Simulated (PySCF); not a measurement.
Gas-phase reaction: Al(CH3)3 + 6 C3H4 (allene) = AlCH3 + 5 C4H6 (butadiene)

Method: PySCF energies plus ideal-gas RRHO corrections (1 bar). † marks an energy on the PBE0/def2-TZVP geometry and frequencies; other levels use their own. CCSD(T) freezes the core. 6-31G* has spherical d functions here. All species are closed-shell singlets. B3LYP is the form with VWN-RPA correlation. Methyl groups turn as free rotors in Al(CH3)3. AlCH3: computed as isolated molecules; such fragments, hydroxides, amides, oligomers or adducts are transient or little studied in the gas. CCSD(T) isn't extrapolated to the basis-set limit. The harmonic model lacks anharmonicity and excited electronic states, which grow with temperature; levels with a mode under 35 cm⁻¹ are left out. Internal rotation in C4H6 (butadiene) is treated as a harmonic vibration of one conformer, which makes the entropy rough.

ΔH° and ΔS° at 298 K: B3LYP/6-31G* -322 kJ, -178 J/K; BLYP/def2-TZVP† -242 kJ, -180 J/K; CCSD(T)/def2-SVP† -394 kJ, -180 J/K; HF/6-31G* -375 kJ, -175 J/K; HF/def2-TZVP† -339 kJ, -180 J/K.

Problem. With the heat capacities included, give log10 K (1 bar) at 500, 800, 1200, 1600, 2000 K from B3LYP/6-31G*, BLYP/def2-TZVP†, CCSD(T)/def2-SVP†, HF/6-31G*, HF/def2-TZVP†.

Solution. 
```tsv
T (K)	B3LYP/6-31G*	BLYP/def2-TZVP†	CCSD(T)/def2-SVP†	HF/6-31G*	HF/def2-TZVP†
500	24.2	15.8	31.5	29.8	25.8
800	11.4	6.0	15.9	14.9	12.3
1200	4.3	0.7	7.2	6.6	4.8
1600	0.9	-1.9	3.0	2.6	1.2
2000	-1.1	-3.4	0.5	0.2	-0.9
```
